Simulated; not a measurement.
# Mo(100) / 1 layer Ta(100) / Mo(100): resistance against film thickness, part 2 of 2

Wanted: interface resistance and thickness dependence for Mo(100) / 1 layer Ta(100) / Mo(100).

unnamed code; plane-wave DFT, LDA, PAW files; ballistic transport by layer matching (Landauer), zero bias.

So far. Step 5 (With 7 layers, k-mesh 12×12×1, film layers 7): The conductance of the junction is 6.2e14 S/m², 3.4 % under the 6.4e14 S/m² of the last finished run, within the error estimates, leads' steps apart, of 9.7 and 9.1 %.

### 6. With 9 layers, k-mesh 12×12×1, film layers 9

The stack now holds 9 film layers; the k-mesh follows the cell, and the energies span -0.27 to 0.27 eV.

System of this step: Mo(100) / 9 layers Ta(100) / Mo(100). The cell holds 19 atoms: 10 Mo and 9 Ta. Cell: a = 3.147 Å, b = 3.147 Å, c = 32.179 Å, α = 87.2°, β = 87.2°, γ = 90.0°. It derives from Mo and Ta. Regions: lead, 10 atoms (10 Mo); films, 9 atoms (9 Ta). The structure is stacked along c, and the current runs across the ab planes.

Contents of input.yaml:

```yaml
crystal:
  lattice:
    - [3.147, 0.0, 0.0]
    - [0.0, 3.147, 0.0]
    - [1.5735, 1.5735, 32.1020789546]
  atoms:
    - { symbol: Mo, position: [0.9877461207, 0.9877461207, 0.0245077586] }
    - { symbol: Mo, position: [0.4632383622, 0.4632383622, 0.0735232757] }
    - { symbol: Mo, position: [0.9387306036, 0.9387306036, 0.1225387928] }
    - { symbol: Mo, position: [0.4142228451, 0.4142228451, 0.1715543099] }
    - { symbol: Mo, position: [0.8897150865, 0.8897150865, 0.220569827] }
    - { symbol: Ta, position: [0.3632988509, 0.3632988509, 0.2734022982] }
    - { symbol: Ta, position: [0.8349741382, 0.8349741382, 0.3300517237] }
    - { symbol: Ta, position: [0.3066494254, 0.3066494254, 0.3867011491] }
    - { symbol: Ta, position: [0.7783247127, 0.7783247127, 0.4433505746] }
    - { symbol: Ta, position: [0.25, 0.25, 0.5] }
    - { symbol: Ta, position: [0.7216752873, 0.7216752873, 0.5566494254] }
    - { symbol: Ta, position: [0.1933505746, 0.1933505746, 0.6132988509] }
    - { symbol: Ta, position: [0.6650258618, 0.6650258618, 0.6699482763] }
    - { symbol: Ta, position: [0.1367011491, 0.1367011491, 0.7265977018] }
    - { symbol: Mo, position: [0.6102849135, 0.6102849135, 0.779430173] }
    - { symbol: Mo, position: [0.0857771549, 0.0857771549, 0.8284456901] }
    - { symbol: Mo, position: [0.5612693964, 0.5612693964, 0.8774612072] }
    - { symbol: Mo, position: [0.0367616378, 0.0367616378, 0.9264767243] }
    - { symbol: Mo, position: [0.5122538793, 0.5122538793, 0.9754922414] }
kpoints:
  mp_grid: { grid: [12, 12, 1] }
hamiltonian:
  xc: lda
scf:
  occupations: { method: fermi_dirac, width: 0.1 }
output:
  transmission:
    leads: [[0, 1]]
    kmesh: [24, 24]
    e_range: [-0.27, 0.27]
    de: 0.036
  write_potential: true
  write_density: true
  volumetric_format: npy
```

The run is started by

```sh
> dft run input.yaml --threads 4 --pin off --max-ram 8192MiB --backend cpu --events-out ev --progress --plain --runs-dir out
```

Run time: 99 s. Hardware: 4 threads of AMD EPYC 9R45, shared host; peak memory 2.2 GiB; 5.6 min of CPU time.

This step gave:

```yaml
free_energy: -135571.9594 eV
energy_at_zero_smearing: -135571.7082 eV
fermi_energy: 19.59 eV
step_of_the_lead_s_potential: 8.8 meV
estimated_errors_of_the_lead_s_conductance: 0, 6.4, 1.2 % (band edges, k-mesh, distance from neutral)
lead_conductance_per_cell: 1.648 G₀
conductance_of_the_junction: 6.03e14 S/m²
junction_conductance_per_cell: 0.7711 G₀
estimated_errors_of_the_junction_s_conductance: 0.1, 0, 9.7, 4.8, 1.4 % (energy step, band edges, k-mesh, leads' steps, distance from neutral)
area_resistance_that_the_stack_adds_contact_term_taken_off_spin_by_spin: 0.8821 fΩ m²
```

Per spin. The transmission, zone mean by energy, zero at the Fermi level:

```csv
energy (eV),"transmission, zone mean"
-0.270,0.720
-0.234,0.724
-0.198,0.694
-0.162,0.716
-0.126,0.752
-0.090,0.729
-0.054,0.721
-0.018,0.765
0.018,0.794
0.054,0.792
0.090,0.782
0.126,0.765
0.162,0.763
0.198,0.771
0.234,0.788
0.270,0.776
```

The conductance of the junction is 6.0e14 S/m², 2.7 % under the 6.2e14 S/m² of the last finished run, within the error estimates, leads' steps apart, of 9.1 and 9.7 %.

### 7. All levels side by side

Times are for 4 threads of AMD EPYC 9R45, shared host. The series side by side:

```csv
no.,film layers,"area resistance that the stack adds (contact term taken off, spin by spin) (fΩ m²)",conductance of the junction (S/m²),time,memory (GiB)
1,1,0.3206,9.14e14,3.2 min,1.6
2,3,0.8282,6.24e14,64 s,1.7
3,5,0.7848,6.42e14,72 s,1.5
4,7,0.8389,6.20e14,1.7 min,1.9
5,9,0.8821,6.03e14,99 s,2.2
```

### 8. With 3 layers

The same run once more with an input made wrong on purpose.

This step: plane-wave DFT, LDA, PAW files; ballistic transport by layer matching (Landauer), zero bias; changed: output.transmission.bias = [0.5], scf.max_iter = 50.

System of this step: Mo(100) / 3 layers Ta(100) / Mo(100). The cell holds 13 atoms: 10 Mo and 3 Ta. Cell: a = 3.147 Å, b = 3.147 Å, c = 21.307 Å, α = 85.8°, β = 85.8°, γ = 90.0°. It derives from Mo and Ta. Regions: lead, 10 atoms (10 Mo); films, 3 atoms (3 Ta). The structure is stacked along c, and the current runs across the ab planes.

Contents of input.yaml:

```yaml
crystal:
  lattice:
    - [3.147, 0.0, 0.0]
    - [0.0, 3.147, 0.0]
    - [1.5735, 1.5735, 21.1906929849]
  atoms:
    - { symbol: Mo, position: [0.9814364259, 0.9814364259, 0.0371271483] }
    - { symbol: Mo, position: [0.4443092776, 0.4443092776, 0.1113814448] }
    - { symbol: Mo, position: [0.9071821294, 0.9071821294, 0.1856357413] }
    - { symbol: Mo, position: [0.3700549811, 0.3700549811, 0.2598900378] }
    - { symbol: Mo, position: [0.8329278329, 0.8329278329, 0.3341443343] }
    - { symbol: Ta, position: [0.2929095058, 0.2929095058, 0.4141809883] }
    - { symbol: Ta, position: [0.75, 0.75, 0.5] }
    - { symbol: Ta, position: [0.2070904942, 0.2070904942, 0.5858190117] }
    - { symbol: Mo, position: [0.6670721671, 0.6670721671, 0.6658556657] }
    - { symbol: Mo, position: [0.1299450189, 0.1299450189, 0.7401099622] }
    - { symbol: Mo, position: [0.5928178706, 0.5928178706, 0.8143642587] }
    - { symbol: Mo, position: [0.0556907224, 0.0556907224, 0.8886185552] }
    - { symbol: Mo, position: [0.5185635741, 0.5185635741, 0.9628728517] }
kpoints:
  mp_grid: { grid: [12, 12, 2] }
hamiltonian:
  xc: lda
scf:
  occupations: { method: fermi_dirac, width: 0.1 }
  max_iter: 50
output:
  transmission:
    leads: [[0, 1]]
    kmesh: [24, 24]
    e_range: [-0.27, 0.27]
    de: 0.036
    bias: [0.5]
  write_potential: true
  write_density: true
  volumetric_format: npy
```

Wall time 0.02 s (4 threads); peak memory 0.031 GiB.

The run ended with an error.

The program's message: “Error: YAML parse error: error: line 33 column 5: unknown field `bias`, expected one of leads, temperature, e_range, de, kmesh, mesh_tolerance, kpoints, reduced_basis”

The change that led to it: output.transmission.bias = [0.5].

### 9. Results

| Property | Result |
| --- | --- |
| area resistance, 1 layer | 0.321 fΩ m² |
| area resistance, 3 layers | 0.828 fΩ m² |
| area resistance, 5 layers | 0.785 fΩ m² |
| area resistance, 7 layers | 0.839 fΩ m² |
| area resistance, 9 layers | 0.882 fΩ m² |

In words: The stack adds 0.32 fΩ m² with 1 layer and 0.88 fΩ m² with 9. From 3 layers on no step exceeds the two runs' error estimates together, as expected where only the two interfaces scatter; half the mean, 0.42 fΩ m², is a rough coherent figure for one interface. Atoms sit on ideal sites and aren't relaxed. Spin-orbit coupling is left out, which matters for Ta. The program's error estimates for the conductances, leads' steps apart, run from 6.1 to 9.7 %. Ta(100) is compressed by 4.7 % in plane to fit Mo(100).

[Logs are printed without paths, hosts, clocks, repeated set-up lines and the standing remarks that a program may print on its own settings, such as how far it seeks lower states.]

[Hosts, paths, dates, database ids (printed as entryN), source tags and the programs' standing remarks are cut or masked in the printed files.]
